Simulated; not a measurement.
Input (B3LYP-D3(BJ)/def2-TZVP):

Input for the program:
```yaml
crystal:
  periodic: [false, false, false]
  atoms:
    - {symbol: C, position_ang: [2.06318331, -0.87764304, 0.36297064]}
    - {symbol: C, position_ang: [0.66091470, -0.45301734, 0.46526220]}
    - {symbol: C, position_ang: [-0.25312841, -0.98087689, -0.64973357]}
    - {symbol: C, position_ang: [-1.50901821, -0.11097871, -0.54685998]}
    - {symbol: C, position_ang: [-1.05745732, 1.21510637, 0.09938602]}
    - {symbol: C, position_ang: [0.44167891, 1.06408674, 0.37763031]}
    - {symbol: H, position_ang: [2.85057032, -0.25628994, 0.74137910]}
    - {symbol: H, position_ang: [2.31383720, -1.83883428, -0.04126447]}
    - {symbol: H, position_ang: [0.23507149, -0.79281781, 1.42740916]}
    - {symbol: H, position_ang: [0.23825397, -0.82818502, -1.61184958]}
    - {symbol: H, position_ang: [-0.47220201, -2.04201090, -0.54180958]}
    - {symbol: H, position_ang: [-1.96019520, 0.05028673, -1.52518843]}
    - {symbol: H, position_ang: [-2.25319341, -0.60049660, 0.08239430]}
    - {symbol: H, position_ang: [-1.25318004, 2.06639586, -0.55151720]}
    - {symbol: H, position_ang: [-1.59883851, 1.38243065, 1.03111335]}
    - {symbol: H, position_ang: [1.02501687, 1.45745467, -0.45626783]}
    - {symbol: H, position_ang: [0.75014146, 1.58193761, 1.28442448]}
basis:
  gaussian:
    orbitals: def2-TZVP
hamiltonian:
  xc: b3lyp
  dispersion: d3bj
magnetization: {spin_polarized: true, initial_magnetization: 1}
relax: {f_tol: 0.002, max_steps: 150}
```

Output:

```
Functional definition: B3LYP
integrals: 0.20 GiB planned
1564 factors; their error is unknown
0.38 GiB of the device are held for the grids
1.54 GiB of device memory are held for the factors and their scratch space
mean field: 1.87 GiB planned
mean field evaluation 1: about -6387.3096 eV, gradient 5.6e1 eV
mean field evaluation 2: about -6369.8874 eV, gradient 8.1e1 eV
mean field evaluation 4: about -6402.4811 eV, gradient 3.8e0 eV
mean field evaluation 8: about -6402.5492 eV, gradient 5.5e-2 eV
mean field evaluation 16: about -6402.4980 eV, gradient 8.4e-4 eV
mean field -6402.49800534 eV, -235.2874619273 hartree, gradient 6.8e-5 eV, S^2 0.753866; 0 other end points of the search recorded, 0 dependent functions left out
the calculation of the forces begins
reference -6402.49831619 eV, -235.2874733509 hartree; 24, 23 occupied and 228, 229 virtual orbitals, 1564 factors
relax step   1: F+E_penalty+E_count = -6403.15761587 eV  Δ(F+E_penalty+E_count) = +0.000e0 eV  max|allowed force component| = 3.040e-1 eV/Å  Δτ_max = 0.0000 Å  (32 SCF iters, accepted)
these checks for a lower state are left out or cut short: starts, cluster_reference, orbital_swaps, neighbouring_geometries, increment
integrals: 0.20 GiB planned
1564 factors; their error is unknown
0.37 GiB of the device are held for the grids
1.54 GiB of device memory are held for the factors and their scratch space
mean field: 1.86 GiB planned
mean field -6402.51871884 eV, -235.2882231343 hartree, gradient 2.2e-5 eV, S^2 0.753909; 0 other end points of the search recorded, 0 dependent functions left out
the calculation of the forces begins
reference -6402.51903006 eV, -235.2882345714 hartree; 24, 23 occupied and 228, 229 virtual orbitals, 1564 factors
relax step   2: F+E_penalty+E_count = -6403.17464318 eV  Δ(F+E_penalty+E_count) = -1.703e-2 eV  max|allowed force component| = 1.786e-1 eV/Å  Δτ_max = 0.0395 Å  (33 SCF iters, accepted)
these checks for a lower state are left out or cut short: starts, cluster_reference, orbital_swaps, neighbouring_geometries, increment
integrals: 0.20 GiB planned
1564 factors; their error is unknown
0.37 GiB of the device are held for the grids
1.54 GiB of device memory are held for the factors and their scratch space
mean field: 1.86 GiB planned
mean field evaluation 32: about -6402.5211 eV, gradient 1.6e-5 eV
mean field -6402.52105685 eV, -235.2883090547 hartree, gradient 1.6e-5 eV, S^2 0.753916; 0 other end points of the search recorded, 0 dependent functions left out
the calculation of the forces begins
reference -6402.52136811 eV, -235.2883204931 hartree; 24, 23 occupied and 228, 229 virtual orbitals, 1564 factors
relax step   3: F+E_penalty+E_count = -6403.17606644 eV  Δ(F+E_penalty+E_count) = -1.423e-3 eV  max|allowed force component| = 3.203e-2 eV/Å  Δτ_max = 0.0159 Å  (33 SCF iters, accepted)
these checks for a lower state are left out or cut short: starts, cluster_reference, orbital_swaps, neighbouring_geometries, increment
integrals: 0.20 GiB planned
1564 factors; their error is unknown
0.37 GiB of the device are held for the grids
1.54 GiB of device memory are held for the factors and their scratch space
mean field: 1.86 GiB planned
mean field -6402.52101696 eV, -235.2883075886 hartree, gradient 1.6e-5 eV, S^2 0.753916; 0 other end points of the search recorded, 0 dependent functions left out
the calculation of the forces begins
reference -6402.52132807 eV, -235.2883190217 hartree; 24, 23 occupied and 228, 229 virtual orbitals, 1564 factors
relax step   4: F+E_penalty+E_count = -6403.17619600 eV  Δ(F+E_penalty+E_count) = -1.296e-4 eV  max|allowed force component| = 6.283e-3 eV/Å  Δτ_max = 0.0073 Å  (34 SCF iters, accepted)
these checks for a lower state are left out or cut short: starts, cluster_reference, orbital_swaps, neighbouring_geometries, increment
integrals: 0.20 GiB planned
1564 factors; their error is unknown
[...]
mean field -6402.54669253 eV, -235.2892511485 hartree, gradient 1.7e-5 eV, S^2 0.754011; 0 other end points of the search recorded, 0 dependent functions left out
the calculation of the forces begins
reference -6402.54700449 eV, -235.2892626128 hartree; 24, 23 occupied and 228, 229 virtual orbitals, 1564 factors
relax step  48: F+E_penalty+E_count = -6403.20168704 eV  Δ(F+E_penalty+E_count) = -6.029e-6 eV  max|allowed force component| = 1.440e-2 eV/Å  Δτ_max = 0.0407 Å  (33 SCF iters, accepted)
these checks for a lower state are left out or cut short: starts, cluster_reference, orbital_swaps, neighbouring_geometries, increment
integrals: 0.20 GiB planned
1564 factors; their error is unknown
0.38 GiB of the device are held for the grids
1.54 GiB of device memory are held for the factors and their scratch space
mean field: 1.86 GiB planned
mean field -6402.54669382 eV, -235.2892511957 hartree, gradient 1.8e-5 eV, S^2 0.754008; 0 other end points of the search recorded, 0 dependent functions left out
the calculation of the forces begins
reference -6402.54700561 eV, -235.2892626540 hartree; 24, 23 occupied and 228, 229 virtual orbitals, 1564 factors
relax step  49: F+E_penalty+E_count = -6403.20171151 eV  Δ(F+E_penalty+E_count) = -2.447e-5 eV  max|allowed force component| = 5.907e-3 eV/Å  Δτ_max = 0.0119 Å  (33 SCF iters, accepted)
these checks for a lower state are left out or cut short: starts, cluster_reference, orbital_swaps, neighbouring_geometries, increment
integrals: 0.20 GiB planned
1564 factors; their error is unknown
0.38 GiB of the device are held for the grids
1.54 GiB of device memory are held for the factors and their scratch space
mean field: 1.86 GiB planned
mean field -6402.54669670 eV, -235.2892513018 hartree, gradient 1.8e-5 eV, S^2 0.754005; 0 other end points of the search recorded, 0 dependent functions left out
the calculation of the forces begins
reference -6402.54700845 eV, -235.2892627583 hartree; 24, 23 occupied and 228, 229 virtual orbitals, 1564 factors
relax step  50: F+E_penalty+E_count = -6403.20172243 eV  Δ(F+E_penalty+E_count) = -1.092e-5 eV  max|allowed force component| = 7.284e-3 eV/Å  Δτ_max = 0.0067 Å  (34 SCF iters, accepted)
these checks for a lower state are left out or cut short: starts, cluster_reference, orbital_swaps, neighbouring_geometries, increment
integrals: 0.20 GiB planned
1564 factors; their error is unknown
0.38 GiB of the device are held for the grids
1.54 GiB of device memory are held for the factors and their scratch space
mean field: 1.86 GiB planned
mean field -6402.54672496 eV, -235.2892523402 hartree, gradient 1.8e-5 eV, S^2 0.754006; 0 other end points of the search recorded, 0 dependent functions left out
the calculation of the forces begins
reference -6402.54703672 eV, -235.2892637972 hartree; 24, 23 occupied and 228, 229 virtual orbitals, 1564 factors
relax step  51: F+E_penalty+E_count = -6403.20174002 eV  Δ(F+E_penalty+E_count) = -1.760e-5 eV  max|allowed force component| = 6.500e-3 eV/Å  Δτ_max = 0.0136 Å  (33 SCF iters, accepted)
these checks for a lower state are left out or cut short: starts, cluster_reference, orbital_swaps, neighbouring_geometries, increment
integrals: 0.20 GiB planned
1564 factors; their error is unknown
0.38 GiB of the device are held for the grids
1.54 GiB of device memory are held for the factors and their scratch space
mean field: 1.86 GiB planned
mean field -6402.54679332 eV, -235.2892548524 hartree, gradient 1.5e-5 eV, S^2 0.754010; 0 other end points of the search recorded, 0 dependent functions left out
the calculation of the forces begins
reference -6402.54710502 eV, -235.2892663070 hartree; 24, 23 occupied and 228, 229 virtual orbitals, 1564 factors
relax step  52: F+E_penalty+E_count = -6403.20175041 eV  Δ(F+E_penalty+E_count) = -1.038e-5 eV  max|allowed force component| = 1.169e-2 eV/Å  Δτ_max = 0.0401 Å  (33 SCF iters, accepted)
these checks for a lower state are left out or cut short: starts, cluster_reference, orbital_swaps, neighbouring_geometries, increment
integrals: 0.20 GiB planned
1564 factors; their error is unknown
0.38 GiB of the device are held for the grids
1.54 GiB of device memory are held for the factors and their scratch space
mean field: 1.86 GiB planned
mean field evaluation 384: about -6402.5468 eV, gradient 7.3e-4 eV
mean field -6402.54678441 eV, -235.2892545248 hartree, gradient 1.8e-5 eV, S^2 0.754008; 0 other end points of the search recorded, 0 dependent functions left out
the calculation of the forces begins
reference -6402.54709609 eV, -235.2892659791 hartree; 24, 23 occupied and 228, 229 virtual orbitals, 1564 factors
relax step  53: F+E_penalty+E_count = -6403.20176316 eV  Δ(F+E_penalty+E_count) = -1.275e-5 eV  max|allowed force component| = 4.101e-3 eV/Å  Δτ_max = 0.0092 Å  (33 SCF iters, accepted)
these checks for a lower state are left out or cut short: starts, cluster_reference, orbital_swaps, neighbouring_geometries, increment
integrals: 0.20 GiB planned
1564 factors; their error is unknown
0.38 GiB of the device are held for the grids
1.54 GiB of device memory are held for the factors and their scratch space
mean field: 1.87 GiB planned
mean field -6402.54676322 eV, -235.2892537464 hartree, gradient 1.8e-5 eV, S^2 0.754007; 0 other end points of the search recorded, 0 dependent functions left out
the calculation of the forces begins
reference -6402.54707488 eV, -235.2892651995 hartree; 24, 23 occupied and 228, 229 virtual orbitals, 1564 factors
relax step  54: F+E_penalty+E_count = -6403.20176740 eV  Δ(F+E_penalty+E_count) = -4.242e-6 eV  max|allowed force component| = 2.014e-3 eV/Å  Δτ_max = 0.0047 Å  (33 SCF iters, accepted)
these checks for a lower state are left out or cut short: starts, cluster_reference, orbital_swaps, neighbouring_geometries, increment
integrals: 0.20 GiB planned
1564 factors; their error is unknown
0.38 GiB of the device are held for the grids
1.54 GiB of device memory are held for the factors and their scratch space
mean field: 1.86 GiB planned
mean field -6402.54676495 eV, -235.2892538100 hartree, gradient 1.8e-5 eV, S^2 0.754006; 0 other end points of the search recorded, 0 dependent functions left out
the calculation of the forces begins
reference -6402.54707653 eV, -235.2892652604 hartree; 24, 23 occupied and 228, 229 virtual orbitals, 1564 factors
relax step  55: F+E_penalty+E_count = -6403.20177031 eV  Δ(F+E_penalty+E_count) = -2.907e-6 eV  max|allowed force component| = 2.451e-3 eV/Å  Δτ_max = 0.0074 Å  (33 SCF iters, accepted)
these checks for a lower state are left out or cut short: starts, cluster_reference, orbital_swaps, neighbouring_geometries, increment
integrals: 0.20 GiB planned
1564 factors; their error is unknown
0.38 GiB of the device are held for the grids
1.54 GiB of device memory are held for the factors and their scratch space
mean field: 1.87 GiB planned
mean field -6402.54676597 eV, -235.2892538474 hartree, gradient 1.8e-5 eV, S^2 0.754006; 0 other end points of the search recorded, 0 dependent functions left out
the calculation of the forces begins
reference -6402.54707754 eV, -235.2892652974 hartree; 24, 23 occupied and 228, 229 virtual orbitals, 1564 factors
relax step  56: F+E_penalty+E_count = -6403.20177123 eV  Δ(F+E_penalty+E_count) = -9.267e-7 eV  max|allowed force component| = 1.339e-3 eV/Å  Δτ_max = 0.0035 Å  (34 SCF iters, accepted)
integrals: 0.20 GiB planned
1564 factors; their error is unknown
0.38 GiB of the device are held for the grids
1.54 GiB of device memory are held for the factors and their scratch space
mean field: 1.87 GiB planned
mean field evaluation 416: about -6387.7332 eV, gradient 5.5e1 eV
mean field -6402.54676597 eV, -235.2892538474 hartree, gradient 1.7e-5 eV, S^2 0.754006; 1 other end points of the search recorded, 0 dependent functions left out
the calculation of the forces begins
reference -6402.54707754 eV, -235.2892652974 hartree; 24, 23 occupied and 228, 229 virtual orbitals, 1564 factors
Total energy: -6403.20208280 eV, -235.3133362968 hartree
Atom 0 at     2.065147    -0.904526     0.383682 Å, force    -0.000197     0.000025    -0.001125 eV/Å
Atom 1 at     0.647843    -0.492304     0.474068 Å, force    -0.001339     0.000229     0.000573 eV/Å
Atom 2 at    -0.232343    -0.927424    -0.724081 Å, force     0.000355    -0.000255    -0.000520 eV/Å
Atom 3 at    -1.509294    -0.085720    -0.581017 Å, force     0.000632    -0.000348     0.000382 eV/Å
Atom 4 at    -1.070893     1.222545     0.131668 Å, force     0.000939    -0.000953     0.000108 eV/Å
Atom 5 at     0.419233     1.034521     0.478436 Å, force     0.000401     0.000476     0.000007 eV/Å
Atom 6 at     2.700340    -0.484583    -0.386953 Å, force     0.000064     0.000505    -0.000088 eV/Å
Atom 7 at     2.482991    -1.672156     1.018956 Å, force    -0.000071    -0.000453     0.000740 eV/Å
Atom 8 at     0.201905    -0.912294     1.382529 Å, force     0.000075    -0.000085     0.000255 eV/Å
Atom 9 at     0.292777    -0.678021    -1.650638 Å, force     0.000006    -0.000014    -0.000255 eV/Å
Atom 10 at    -0.421358    -2.001178    -0.734805 Å, force    -0.000039    -0.000068    -0.000044 eV/Å
Atom 11 at    -1.981764     0.104603    -1.545165 Å, force    -0.000165    -0.000081    -0.000588 eV/Å
Atom 12 at    -2.240525    -0.619671     0.028717 Å, force    -0.000563    -0.000470     0.000276 eV/Å
Atom 13 at    -1.223915     2.100221    -0.497006 Å, force     0.000024     0.000846    -0.000440 eV/Å
Atom 14 at    -1.659859     1.379142     1.036483 Å, force    -0.000605     0.000251     0.000799 eV/Å
Atom 15 at     1.051108     1.481122    -0.294597 Å, force     0.000362     0.000253    -0.000295 eV/Å
Atom 16 at     0.700062     1.492270     1.427202 Å, force     0.000121     0.000142     0.000214 eV/Å
Dipole moment:    -0.079937     0.009918    -0.005620 e Å
```

It need not be the lowest isomer of its formula.
